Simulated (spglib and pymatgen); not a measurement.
PmY: hexagonal, a = 3.6874 Å, b = 3.6874 Å, c = 5.9313 Å, α = 90.00°, β = 90.00°, γ = 120.00°.

Task: Compute d for (021) and (-2 3 2) and their interplanar angle.

Result: d(021) = 1.542 Å, d(-2 3 2) = 1.118 Å, angle between normals 39.3°; both lie in the zone [1 -2 4].

Task: Give the spacings of the planes (332) and (0 3 -2) and the angle between them.

Result: d(332) = 0.602 Å, d(0 3 -2) = 1.002 Å, angle between normals 43.1°; both lie in the zone [-4 2 3].

Task: Compute d for (320) and (122) and their interplanar angle.

Result: d(320) = 0.733 Å, d(122) = 1.118 Å, angle between normals 27.9°; both lie in the zone [2 -3 2].

Structure: Materials Project mp-984695, relaxed with DFT. Worked out with spglib and pymatgen to 0.01 Å.
